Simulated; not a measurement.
## methoxyphenylene with methyl sulfide ends, between Au (111) faces with adatoms

Aim: how well does this molecule conduct, and through which levels?

Program: an electronic-structure code. Level of theory: DFT PBE, plane waves, PAW; transmission of a junction between electrodes, in the first sound run; inputs show where later runs differ. Results are calculated unless marked as measured.

## 1. The structure

The cell holds 71 atoms: 47 Au, 2 S, 9 C, 1 O and 12 H. Its edges and angles: a = 8.825 Å, b = 8.825 Å, c = 22.145 Å, α = 90.0°, β = 90.0°, γ = 60.0°. Electrodes: Au (111) 3x3 face with an adatom; the apex atoms were set 8.070 Å apart; the free molecule is COc1cc(SC)ccc1SC. Regions: lower lead, 28 atoms (28 Au); bridge, 24 atoms (2 S, 9 C, 1 O and 12 H); upper lead, 19 atoms (19 Au). The structure is stacked along c, and the current runs across the ab planes.

## 2. Relaxation of the scattering region

The bridge and the electrodes' tips relax, while 45 atoms stay at the lead's spacing, so that the ends still repeat as a lead.

File input.yaml:

```yaml
crystal:
  lattice:
    - [8.8246926292, 0.0, 0.0]
    - [4.4123463146, 7.6424079975, 0.0]
    - [0.0, 0.0, 22.1448627525]
  atoms:
    - { symbol: Au, position: [0.833333333, 0.833333333, 0.0] }
    - { symbol: Au, position: [0.833333333, 0.166666667, 0.0] }
    - { symbol: Au, position: [0.833333333, 0.5, 0.0] }
    - { symbol: Au, position: [0.166666667, 0.833333333, 0.0] }
    - { symbol: Au, position: [0.166666667, 0.166666667, 0.0] }
    - { symbol: Au, position: [0.166666667, 0.5, 0.0] }
    - { symbol: Au, position: [0.5, 0.833333333, 0.0] }
    - { symbol: Au, position: [0.5, 0.166666667, 0.0] }
    - { symbol: Au, position: [0.5, 0.5, 0.0] }
    - { symbol: Au, position: [0.944444444, 0.944444444, 0.10845753] }
    - { symbol: Au, position: [0.944444444, 0.277777778, 0.10845753] }
    - { symbol: Au, position: [0.944444444, 0.611111111, 0.10845753] }
    - { symbol: Au, position: [0.277777778, 0.944444444, 0.10845753] }
    - { symbol: Au, position: [0.277777778, 0.277777778, 0.10845753] }
    - { symbol: Au, position: [0.277777778, 0.611111111, 0.10845753] }
    - { symbol: Au, position: [0.611111111, 0.944444444, 0.10845753] }
    - { symbol: Au, position: [0.611111111, 0.277777778, 0.10845753] }
    - { symbol: Au, position: [0.611111111, 0.611111111, 0.10845753] }
    - { symbol: Au, position: [0.055555556, 0.055555556, 0.21691506] }
    - { symbol: Au, position: [0.055555556, 0.388888889, 0.21691506] }
    - { symbol: Au, position: [0.055555556, 0.722222222, 0.21691506] }
    - { symbol: Au, position: [0.388888889, 0.055555556, 0.21691506] }
    - { symbol: Au, position: [0.388888889, 0.388888889, 0.21691506] }
    - { symbol: Au, position: [0.388888889, 0.722222222, 0.21691506] }
    - { symbol: Au, position: [0.722222222, 0.055555556, 0.21691506] }
    - { symbol: Au, position: [0.722222222, 0.388888889, 0.21691506] }
    - { symbol: Au, position: [0.722222222, 0.722222222, 0.21691506] }
    - { symbol: Au, position: [0.5, 0.5, 0.317780563] }
    - { symbol: S, position: [0.679228397, 0.217316377, 0.363589227] }
    - { symbol: C, position: [0.540697972, 0.121799375, 0.373791975] }
    - { symbol: C, position: [0.710026548, 0.2559808, 0.440441307] }
    - { symbol: C, position: [0.879917126, 0.183089342, 0.463134188] }
    - { symbol: C, position: [0.907725867, 0.21407131, 0.522976611] }
    - { symbol: O, position: [0.077133133, 0.1380046, 0.543291156] }
    - { symbol: C, position: [0.151311776, 0.244129411, 0.527443416] }
    - { symbol: C, position: [0.766329356, 0.31395481, 0.561628085] }
    - { symbol: C, position: [0.596626988, 0.389637946, 0.538128805] }
    - { symbol: C, position: [0.56864931, 0.361347706, 0.477985281] }
    - { symbol: S, position: [0.789504469, 0.356261668, 0.639075665] }
    - { symbol: C, position: [0.900863606, 0.134261283, 0.667927591] }
    - { symbol: H, position: [0.602559269, 0.009537346, 0.404325695] }
    - { symbol: H, position: [0.412821242, 0.218172139, 0.391721397] }
    - { symbol: H, position: [0.520870966, 0.076863273, 0.33005279] }
    - { symbol: H, position: [0.99176659, 0.101662405, 0.434565275] }
    - { symbol: H, position: [0.071540463, 0.378396063, 0.544043475] }
    - { symbol: H, position: [0.280131747, 0.187303246, 0.548782855] }
    - { symbol: H, position: [0.169449041, 0.244080222, 0.478512739] }
    - { symbol: H, position: [0.484186302, 0.471465356, 0.566491393] }
    - { symbol: H, position: [0.435310499, 0.423514296, 0.460975652] }
    - { symbol: H, position: [0.831003288, 0.065993133, 0.655039228] }
    - { symbol: H, position: [0.904457205, 0.138739039, 0.717228126] }
    - { symbol: H, position: [0.03552537, 0.061151252, 0.65157567] }
    - { symbol: Au, position: [0.5, 0.5, 0.682219437] }
    - { symbol: Au, position: [0.277777778, 0.277777778, 0.78308494] }
    - { symbol: Au, position: [0.277777778, 0.611111111, 0.78308494] }
    - { symbol: Au, position: [0.277777778, 0.944444444, 0.78308494] }
    - { symbol: Au, position: [0.611111111, 0.277777778, 0.78308494] }
    - { symbol: Au, position: [0.611111111, 0.611111111, 0.78308494] }
    - { symbol: Au, position: [0.611111111, 0.944444444, 0.78308494] }
    - { symbol: Au, position: [0.944444444, 0.277777778, 0.78308494] }
    - { symbol: Au, position: [0.944444444, 0.611111111, 0.78308494] }
    - { symbol: Au, position: [0.944444444, 0.944444444, 0.78308494] }
    - { symbol: Au, position: [0.388888889, 0.388888889, 0.89154247] }
    - { symbol: Au, position: [0.388888889, 0.722222222, 0.89154247] }
    - { symbol: Au, position: [0.388888889, 0.055555556, 0.89154247] }
    - { symbol: Au, position: [0.722222222, 0.388888889, 0.89154247] }
    - { symbol: Au, position: [0.722222222, 0.722222222, 0.89154247] }
    - { symbol: Au, position: [0.722222222, 0.055555556, 0.89154247] }
    - { symbol: Au, position: [0.055555556, 0.388888889, 0.89154247] }
    - { symbol: Au, position: [0.055555556, 0.722222222, 0.89154247] }
    - { symbol: Au, position: [0.055555556, 0.055555556, 0.89154247] }
kpoints:
  mp_grid: { grid: [2, 2, 1] }
scf:
  occupations: { method: fermi_dirac, width: 0.1 }
hamiltonian:
  xc: pbe
relax:
  constraints:
    - { sites: [0, 1, 2, 3, 4, 5, 6, 7, 8, 9, 10, 11, 12, 13, 14, 15, 16, 17, 18, 19, 20, 21, 22, 23, 24, 25, 26, 53, 54, 55, 56, 57, 58, 59, 60, 61, 62, 63, 64, 65, 66, 67, 68, 69, 70] }
  f_tol: 0.05
  max_steps: 35
```

Run with:

```bash
dft run input.yaml --threads 8 --pin off --max-ram 16384MiB --backend cpu --events-out ev --progress --plain --runs-dir out
```

Numbers of over 12 decimals in the logs are rounded to 6 here.

The program printed:

```text
Engine: dft, aarch64-unknown-linux-gnu
Pseudopotentials: kind: paw
Pseudopotential: Au, paw, valence charge 19, recommended cutoff 420 eV (normal), Au.paw
Pseudopotential: S, paw, valence charge 6, recommended cutoff 420 eV (normal), S.paw
Pseudopotential: C, paw, valence charge 4, recommended cutoff 420 eV (normal), C.paw
Pseudopotential: O, paw, valence charge 6, recommended cutoff 420 eV (normal), O.paw
Pseudopotential: H, paw, valence charge 1, recommended cutoff 420 eV (normal), H.paw
Functional definition: PBE
  parameter kappa = 0.804
  parameter beta = 0.066725
  exchange = pbe_x(kappa = kappa, mu = beta*pi^2/3)
  correlation = pbe_c(beta = beta)
Crystal: 71 atoms, lattice volume = 1493.492 Å³
Basis set: ecut = 420 eV, 29145 PW (Γ), exchange–correlation on 120×120×300 points (8 copies of the dense FFT grid, shifted against one another)
Bands: 576, of which v1, the nominal top of the filled ones, is band 480 counted from 1 (479 counted from 0)
Symmetry: 1 space group operations
Space group: P1 (ITA 1), of the structure as read, at distance tolerance 1.1e-4 Å
k-points: 4
Non-local potential: Au, projectors of the file, l = 0: 3, l = 1: 2, l = 2: 2, l = 3: 1
Non-local potential: S, projectors of the file, l = 0: 2, l = 1: 2, l = 2: 2
Non-local potential: C, projectors of the file, l = 0: 2, l = 1: 2, l = 2: 1
Non-local potential: O, projectors of the file, l = 0: 2, l = 1: 2, l = 2: 1
Non-local potential: H, projectors of the file, l = 0: 2, l = 1: 1
PAW form: soft (Blöchl's): semilocal exchange-correlation on the pseudo side does not see the compensation charge
PAW one-centre angular grid: Au, 590 points (default); XC on 64 Gauss nodes
PAW one-centre angular grid: S, 110 points (default); XC on 64 Gauss nodes
PAW one-centre angular grid: C, 110 points (default); XC on 64 Gauss nodes
PAW one-centre angular grid: O, 110 points (default); XC on 64 Gauss nodes
PAW one-centre angular grid: H, 110 points (default); XC on 64 Gauss nodes
Initial density: superposition of atomic densities (neutral atoms: chi_scale 0, normalization atom), corrected by the library's trained network
Initial wavefunctions: pseudopotential atomic-orbital guess
Functional: x = pbe(κ = 0.804, μ = 0.219515), c = pbe(β = 0.066725)
SCF iter   1: F=—  HF=-622829.773447 eV  |F-HF|=—  |Δ(HF+E_count)|=         —  Δρ=3.88e-3  dr2=1.61e0  ethr=1.77e-3  ⟨swp⟩=6.0  Hψ=8824  notcnv=0  defer=38
preconditioner: auto → LDOS  [metal: Δε(μ)=0.040 eV  Ē_g=9.024 eV  σ=0.100 eV  W_gap=0.10  n_scr=424 (ndim 8)  ℏωp=23.2 eV  f_vac=0.292  D(μ)=32.56/eV (n_scr^D=188)  β→1.0]
SCF iter   2: F=—  HF=-622829.732048 eV  |F-HF|=—  |Δ(HF+E_count)|=   4.14e-2  Δρ=3.05e-3  dr2=2.31e-1  ethr=1.67e-4  ⟨swp⟩=2.0  Hψ=3886  notcnv=0  defer=262
[...]
relax step  15: F+E_penalty+E_count = -622830.59782617 eV  Δ(F+E_penalty+E_count) = -1.815e-2 eV  max|allowed force component| = 2.031e-1 eV/Å  Δτ_max = 0.1952 Å  (7 SCF iters, dr2 threshold 9.33e-5 eV, accepted)
relax step  20: F+E_penalty+E_count = -622830.65225876 eV  Δ(F+E_penalty+E_count) = -1.458e-2 eV  max|allowed force component| = 1.107e-1 eV/Å  Δτ_max = 0.1940 Å  (6 SCF iters, dr2 threshold 2.52e-5 eV, accepted)
relax step  25: F+E_penalty+E_count = -622830.73877696 eV  Δ(F+E_penalty+E_count) = -1.350e-2 eV  max|allowed force component| = 2.386e-1 eV/Å  Δτ_max = 0.1949 Å  (6 SCF iters, dr2 threshold 3.53e-5 eV, accepted)
relax step  30: F+E_penalty+E_count = -622830.78421177 eV  Δ(F+E_penalty+E_count) = -7.660e-3 eV  max|allowed force component| = 2.765e-1 eV/Å  Δτ_max = 0.1949 Å  (6 SCF iters, dr2 threshold 7.31e-5 eV, accepted)
relax step  35: F+E_penalty+E_count = -622830.82767540 eV  Δ(F+E_penalty+E_count) = -1.134e-2 eV  max|allowed force component| = 2.798e-1 eV/Å  Δτ_max = 0.1949 Å  (10 SCF iters, accepted)
Step failed. What follows is not a result of the run: it is the report of the last solve that finished, which converged after 10 SCF iterations.
Free energy (F): -622830.827675 eV
Harris-Foulkes:  -622830.827675 eV  (|F-HF|=4.35e-8)
Internal energy: -622829.843608 eV  (E = F + TS)
E sigma→0 (E₀):  -622830.335642 eV
Entropy (-TS):   -0.984067 eV (-13.860 meV/atom)
Fermi energy:    10.158034 eV
--- Per-component energies (eV) ---
  E_band       = -18676.893878
  E_kinetic    = 29754.191920
  E_local      = -675875.132268  (includes V_loc(G=0)·N_el)
  E_nonlocal   = 3867.688776
  E_hartree    = 327263.972758
  E_xc         = -11490.657490
  E_vxc        = -13831.231818  (∫ρ·V_xc dr)
  E_paw        = -458480.773580  (= ΣΔE_a)
  E_vpaw       = -17120.435180  (= ΣTr[D̂ρ^β])
  E_aug_tail   = 0.051800  (compensation charges beyond the density's cutoff)
  E_ewald      = 162130.814476
  E_smearing   = -0.984067  (= −TS)
  E_closure    = -0.000000  (closes the sum)
  Σ components = -622830.827675   (vs F -622830.827675, Δ=0.00e0)
--- Forces (eV/Å), atoms counted from 1 ---
  atom   1  Au     0.00758451    -0.01485176    -0.03455515
  atom   2  Au    -0.00203827    -0.00613865     0.00205538
  atom   3  Au     0.00712861     0.01012978     0.00417730
  atom   4  Au    -0.01240864     0.01345391    -0.00245341
  atom   5  Au     0.00976886    -0.02047443     0.04761631
  atom   6  Au    -0.01475715     0.01962705     0.00658564
  atom   7  Au     0.00488313     0.02154654    -0.01025516
  atom   8  Au    -0.00575200    -0.01632192     0.00023896
[...]
atom  68  Au    -0.00115490     0.07686028     0.18269706
  atom  69  Au     0.01504412    -0.01783841     0.24346310
  atom  70  Au     0.10268728    -0.05340685     0.15355070
  atom  71  Au     0.00619857     0.00307106     0.24373979
  max |Σ_I F_I| component: 9.78e-5 eV/Å
End of that report.
Error: geometry relaxation did not converge after 35 steps: max|allowed force component| = 2.80e-1 eV/Å (threshold 5.0e-2). Raise `relax.max_steps` over both its present limit and 35, loosen `relax.f_tol`, or start from a geometry closer to equilibrium. Where this run's directory can be resumed (`checkpoint.write`), a resume goes on for up to `relax.max_steps` more
```

Elapsed: 25 min, on 8 threads of Arm Neoverse V2, shared host; peak memory 12 GiB.

The run stopped without converging, so none of its numbers is a property of the system.

The program's message: “Error: geometry relaxation did not converge after 35 steps: max|allowed force component| = 2.80e-1 eV/Å (threshold 5.0e-2). Raise `relax.max_steps` over both its present limit and 35, loosen `relax.f_ …”

[end of part 1 of 3]

[Logs are printed without paths, hosts, clocks, repeated set-up lines and the standing remarks that a program may print on its own settings, such as how far it seeks lower states.]

[Hosts, paths, dates, database ids (printed as entryN), source tags and the programs' standing remarks are cut or masked in the printed files.]
